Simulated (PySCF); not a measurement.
Computed IR spectrum (relative IR intensity) of a molecule C2H7GaO. Coordinates come from a B3LYP-D3(BJ)/def2-SVP optimisation. The values are those of a single conformer. Level of theory: B3LYP-D3(BJ)/def2-SVP run with PySCF. Frequencies are harmonic and unscaled.

Lines under 2 % of the strongest are left out, and lines within 2 cm⁻¹ are merged.

ν (cm⁻¹): 116 (vw), 211 (vw), 284 (w), 356 (s), 499 (w), 604 (m), 638 (m), 688 (m), 797 (vs), 1038 (w), 1398 (vw), 1482 (vw), 1973 (vs), 3014 (m), 3024 (w), 3084 (w), 3095 (m), 3846 (m) (against the strongest line: vs over 80 %, s over 45 %, m over 15 %, w over 4 %, vw less)

Which molecule gave these data?
A) C[O][GaH][CH3]
B) [CH3][Ga]([CH3])[OH]
C) CC[O][GaH2]
D) C[CH2][GaH][OH]

D, C[CH2][GaH][OH]
